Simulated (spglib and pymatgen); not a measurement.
```cif
data_Bi4Sm4
_chemical_formula_sum 'Sm4 Bi4'
_space_group_name_H-M_alt 'Fm-3m'
_space_group_IT_number 225
_space_group_name_Hall '-F 4 2 3'
_cell_length_a 6.43468
_cell_length_b 6.43468
_cell_length_c 6.43468
_cell_angle_alpha 90.000
_cell_angle_beta 90.000
_cell_angle_gamma 90.000
loop_
_atom_site_label
_atom_site_type_symbol
_atom_site_symmetry_multiplicity
_atom_site_Wyckoff_symbol
_atom_site_fract_x
_atom_site_fract_y
_atom_site_fract_z
_atom_site_occupancy
Sm1 Sm 4 b 0.50000 0.50000 0.50000 1
Bi1 Bi 4 a 0.00000 0.00000 0.00000 1
```

Problem. List the strongest reflections for Cu Kα radiation (λ = 1.54184 Å).

Solution. Simulated powder pattern, Cu Kα, λ = 1.54184 Å (kinematic, ideal powder, no thermal factors, no anomalous dispersion; the 30 strongest lines at most, above 1 %, up to 2θ = 90°):

```csv
2θ (°),I/Imax (%),hkl
23.95,4.7,(111)
27.73,100,(200)
39.62,79,(220)
46.83,2.7,(311)
49.04,29,(222)
57.27,14,(400)
62.96,1.3,(331)
64.80,38,(420)
71.88,28,(422)
77.00,1.0,(511)+(333)
85.33,9.2,(440)
```

Coordinates from mp-22873 of the Materials Project (computed, not measured). Worked out with spglib and pymatgen to 0.01 Å.
